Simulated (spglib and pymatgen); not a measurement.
Ca₂SiSe₄ in Pnma

Space group Pnma (No. 62); a = 14.2386 Å, b = 8.5633 Å, c = 6.5472 Å, α = 90.00°, β = 90.00°, γ = 90.00°

```csv
atom,site,symmetry,x,y,z
Ca,4a,-1,0.0000,0.0000,0.0000
Ca,4c,.m.,0.2282,0.2500,0.5182
Si,4c,.m.,0.4077,0.2500,0.0978
Se,4c,.m.,0.0930,0.7500,0.2530
Se,4c,.m.,0.0571,0.2500,0.2733
Se,8d,1,0.3318,0.0400,0.2372
```

Question: Expand the sites to the full conventional cell.

Answer: 28 atoms, in fractional coordinates:

```tsv
atom	x	y	z
Ca	0.0000	0.0000	0.0000
Ca	0.0000	0.5000	0.0000
Ca	0.5000	0.0000	0.5000
Ca	0.5000	0.5000	0.5000
Ca	0.2282	0.2500	0.5182
Ca	0.2718	0.7500	0.0182
Ca	0.7282	0.2500	0.9818
Ca	0.7718	0.7500	0.4818
Si	0.0923	0.7500	0.5978
Si	0.4077	0.2500	0.0978
Si	0.5923	0.7500	0.9022
Si	0.9077	0.2500	0.4022
Se	0.0930	0.7500	0.2530
Se	0.4070	0.2500	0.7530
Se	0.5930	0.7500	0.2470
Se	0.9070	0.2500	0.7470
Se	0.0571	0.2500	0.2733
Se	0.4429	0.7500	0.7733
Se	0.5571	0.2500	0.2267
Se	0.9429	0.7500	0.7267
Se	0.1682	0.5400	0.7372
Se	0.1682	0.9600	0.7372
Se	0.3318	0.0400	0.2372
Se	0.3318	0.4600	0.2372
Se	0.6682	0.5400	0.7628
Se	0.6682	0.9600	0.7628
Se	0.8318	0.0400	0.2628
Se	0.8318	0.4600	0.2628
```

Structure: Materials Project mp-1194183, relaxed with DFT. Analysis: spglib and pymatgen, 0.01 Å.
